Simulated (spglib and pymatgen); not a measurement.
**Zn$_{7}$Mo: a form to analyse**

Space group Fm-3m (No. 225); a = b = c = 7.7077 Å, α = β = γ = 90.00°

```tsv
atom	site	symmetry	x	y	z
Zn	24d	m.mm	0.0000	0.2500	0.2500
Zn	4b	m-3m	0.5000	0.5000	0.5000
Mo	4a	m-3m	0.0000	0.0000	0.0000
```

Problem. Which reflections appear in the electron diffraction pattern down [211]?

Solution. one of each Friedel pair, out to 0.73 1/Å (kinematic intensities, thin crystal, no double diffraction; above 0.5 % of the strongest):

```csv
hkl,g (1/Å),d (Å),I (%)
1 -1 -1,0.225,4.450,1.1
0 2 -2,0.367,2.725,0.6
2 -2 -2,0.449,2.225,100
0 4 -4,0.734,1.363,42
```

Structure: Materials Project mp-644500, relaxed with DFT. Worked out with spglib and pymatgen to 0.01 Å.
